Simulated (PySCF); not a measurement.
Gas-phase reaction: SiF3NH2 + 2 H3SiNH2 + 3 F → 3 NH3 + 3 SiHF2

Method: PySCF energies plus ideal-gas RRHO corrections (1 bar). † marks an energy on the PBE0/def2-TZVP geometry and frequencies; other levels use their own. MP2 and CCSD(T) freeze the core. 6-31G* has spherical d functions here. Open shells (unrestricted): F (multiplicity 2, electronic degeneracy 6), SiHF2 (multiplicity 2); the rest are closed-shell singlets. Spin-orbit splitting is ignored; it lowers the true energy and changes the entropy of F. B3LYP is the form with VWN-RPA correlation. SiF3NH2, H3SiNH2, SiHF2: computed as isolated molecules; such fragments, hydroxides, amides, oligomers or adducts are transient or little studied in the gas. MP2 isn't extrapolated to the basis-set limit; its ΔH°(298 K) is -668.7 kJ in def2-SVP and -775.0 kJ in def2-TZVPP. CCSD(T) isn't extrapolated to the basis-set limit; its ΔH°(298 K) is -592.7 kJ in def2-SVP and -687.3 kJ in def2-TZVPP. The harmonic model lacks anharmonicity and excited electronic states, which grow with temperature; levels with a mode under 35 cm⁻¹ are left out. Internal rotation in SiF3NH2, H3SiNH2 is treated as a harmonic vibration of one conformer, which makes the entropy rough.

ΔH° and ΔS° at 298 K: B3LYP/6-31G* -693 kJ, 61 J/K; B3LYP/def2-TZVP† -736 kJ, 56 J/K; CCSD(T)/def2-SVP† -593 kJ, 56 J/K; HF/6-31G* -373 kJ, 55 J/K; MP2/def2-TZVPP† -775 kJ, 56 J/K; PBE/def2-SVP -759 kJ, 60 J/K.

### Question
With the heat capacities included, give log10 K (1 bar) at 500, 600, 800, 1400, 1600 K from B3LYP/6-31G*, B3LYP/def2-TZVP†, CCSD(T)/def2-SVP†, HF/6-31G*, MP2/def2-TZVPP†, PBE/def2-SVP.

### Answer
| T (K) | B3LYP/6-31G* | B3LYP/def2-TZVP† | CCSD(T)/def2-SVP† | HF/6-31G* | MP2/def2-TZVPP† | PBE/def2-SVP |
|---|---|---|---|---|---|---|
| 500 | 75.4 | 79.7 | 64.7 | 41.6 | 83.7 | 82.2 |
| 600 | 63.1 | 66.7 | 54.2 | 35.0 | 70.1 | 68.8 |
| 800 | 47.7 | 50.3 | 40.9 | 26.5 | 52.8 | 51.9 |
| 1400 | 27.4 | 28.8 | 23.4 | 15.1 | 30.2 | 29.8 |
| 1600 | 23.9 | 25.1 | 20.4 | 13.1 | 26.4 | 26.0 |
